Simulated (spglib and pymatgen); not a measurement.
## Ta4CrSe8 in P6₃/mmc

Space group P6₃/mmc (No. 194); a = b = 6.9381 Å, c = 12.8658 Å, α = β = 90.00°, γ = 120.00°

```json
[
 {"atom": "Ta", "site": "2b", "symmetry": "-6m2", "x": "0.0000", "y": "0.0000", "z": "0.2500"},
 {"atom": "Ta", "site": "6h", "symmetry": "mm2", "x": "0.5096", "y": "0.0192", "z": "0.2500"},
 {"atom": "Cr", "site": "2a", "symmetry": "-3m.", "x": "0.0000", "y": "0.0000", "z": "0.0000"},
 {"atom": "Se", "site": "4f", "symmetry": "3m.", "x": "0.6667", "y": "0.3333", "z": "0.1151"},
 {"atom": "Se", "site": "12k", "symmetry": ".m.", "x": "0.1682", "y": "0.3363", "z": "0.1223"}
]
```

All Se atoms are moved by 0.15 Å along [100], the rest is kept.

**Question.** What space group results, and how do the sites split?

**Answer.** Orthorhombic, point group mm2 (order 4, from 24), Pearson symbol oS52. Geometry alone; nothing is said of energy. Sites in one of the equivalent settings:

Space group Ama2 (No. 40); a = 12.866 Å, b = 12.017 Å, c = 6.938 Å, α = β = γ = 90.00°

```
atom  site  symmetry       x       y       z
----  ----  --------  ------  ------  ------
Ta      4b       m..  0.2500  0.0000  0.0000
Ta      4b       m..  0.7500  0.2452  0.2644
Ta      4b       m..  0.2500  0.2548  0.2356
Ta      4b       m..  0.2500  0.4904  0.0000
Cr      4a       ..2  0.0000  0.0000  0.0000
Se      8c         1  0.1151  0.3333  0.0216
Se      8c         1  0.1223  0.0841  0.2739
Se      8c         1  0.1223  0.0841  0.7694
Se      8c         1  0.6223  0.1682  0.0216
```

The structure is the DFT-relaxed one (GGA, GGA+U or r2SCAN) of Materials Project entry mp-1208377. (spglib and pymatgen; tolerance 0.01 Å.)
